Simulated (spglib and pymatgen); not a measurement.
Fe₃Ge structure problem

A powder of Fe3Ge is hexagonal.

Simulated powder pattern, Ag Kα, λ = 0.560885 Å (kinematic, ideal powder, no thermal factors, no anomalous dispersion; the 18 strongest lines at most, above 1 %, up to 2θ = 30°):

```
2θ (°)  I/Imax (%)
------  ----------
10.47          2.2
14.38           24
15.27           27
16.29          100
21.03           15
25.04           17
27.22           19
28.99          2.5
29.46           19
```

**Question.** Index the lines and give the lattice centring and cell parameters.

**Answer.** Centring P, a = b = 5.1749 Å, c = 4.2225 Å, α = β = 90.00°, γ = 120.00°. Lines: 10.47° (1 0 -1 1), 14.38° (2 0 -2 0), 15.27° (0002), 16.29° (2 0 -2 1), 21.03° (2 0 -2 2), 25.04° (2 2 -4 0), 27.22° (2 0 -2 3), 28.99° (4 0 -4 0), 29.46° (2 2 -4 2). The structure behind the pattern has space group P6₃/mmc (No. 194); the lines alone need not fix it.

The structure is the DFT-relaxed one (GGA, GGA+U or r2SCAN) of Materials Project entry mp-21078. Analysis: spglib and pymatgen, 0.01 Å.
